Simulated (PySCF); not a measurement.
Gas-phase reaction: 3 CuH + Cu₃Cl₃ ⇌ 3 Cu₂ + 3 HCl

Method: PySCF energies plus ideal-gas RRHO corrections (1 bar). S°(298 K) at PBE0/def2-TZVP differs from the NASA 1993 table for Cu₃Cl₃ (-13 J/mol/K); whether the harmonic model or the table's entry is off was not settled. † marks an energy on the PBE0/def2-TZVP geometry and frequencies; other levels use their own. MP2 freezes the core. 6-31G* has spherical d functions here. All species are closed-shell singlets. B3LYP is the form with VWN-RPA correlation. Cu: all electrons, no relativistic terms. MP2 isn't extrapolated to the basis-set limit; its ΔH°(298 K) is 661.5 kJ in def2-SVP and 594.4 kJ in def2-TZVPP. The harmonic model lacks anharmonicity and excited electronic states, which grow with temperature; levels with a mode under 35 cm⁻¹ are left out. Soft modes under 120 cm⁻¹ make the harmonic entropy rough for Cu₃Cl₃.

ΔH° and ΔS° at 298 K: B3LYP/6-31G* 786 kJ, 270 J/K; HF/def2-TZVP† 374 kJ, 282 J/K; M06-2X/def2-TZVP† 445 kJ, 282 J/K; MP2/def2-TZVPP† 594 kJ, 282 J/K; PBE/def2-SVP 609 kJ, 282 J/K.

With the heat capacities included, give log10 K (1 bar) at 800, 1200, 1400, 1600, 2500 K from B3LYP/6-31G*, HF/def2-TZVP†, M06-2X/def2-TZVP†, MP2/def2-TZVPP†, PBE/def2-SVP.


| T (K) | B3LYP/6-31G* | HF/def2-TZVP† | M06-2X/def2-TZVP† | MP2/def2-TZVPP† | PBE/def2-SVP |
|---|---|---|---|---|---|
| 800 | -37.6 | -10.0 | -14.7 | -24.4 | -25.4 |
| 1200 | -20.8 | -2.2 | -5.3 | -11.8 | -12.5 |
| 1400 | -16.1 | -0.1 | -2.7 | -8.3 | -8.9 |
| 1600 | -12.5 | 1.5 | -0.8 | -5.6 | -6.2 |
| 2500 | -3.8 | 5.4 | 4.0 | 0.8 | 0.5 |
